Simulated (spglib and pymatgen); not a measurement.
**LuAl in Pbcm**

Space group Pbcm (No. 57); a = 5.718 Å, b = 11.133 Å, c = 5.493 Å, α = β = γ = 90.00°

```tsv
atom	site	symmetry	x	y	z
Lu	4d	..m	0.3955	0.1693	0.2500
Lu	4d	..m	0.1587	0.4826	0.2500
Al	4c	2..	0.0706	0.7500	0.0000
Al	4d	..m	0.6566	0.4036	0.2500
```

Problem. What layers does a cut along (010) meet, and what is the surface unit cell?

Solution. Surface mesh 5.493 Å × 5.718 Å, angle 90.0°, area 31.41 Å². The stacking repeats (up to a lateral shift) every 11.133 Å. Layers (atoms within 0.1 Å grouped), per mesh:

```csv
layer,height (Å),atoms,gap to next (Å)
1,0.00,Al2,0.90
2,0.90,Lu,0.81
3,1.71,Al,0.88
4,2.59,Lu,0.39
5,2.98,Lu,0.88
6,3.86,Al,0.81
7,4.67,Lu,0.90
8,5.57,Al2,0.90
9,6.47,Lu,0.81
10,7.28,Al,0.88
11,8.16,Lu,0.39
12,8.54,Lu,0.88
13,9.42,Al,0.81
14,10.23,Lu,0.90
```

Coordinates from mp-16507 of the Materials Project (computed, not measured). Worked out with spglib and pymatgen to 0.01 Å.
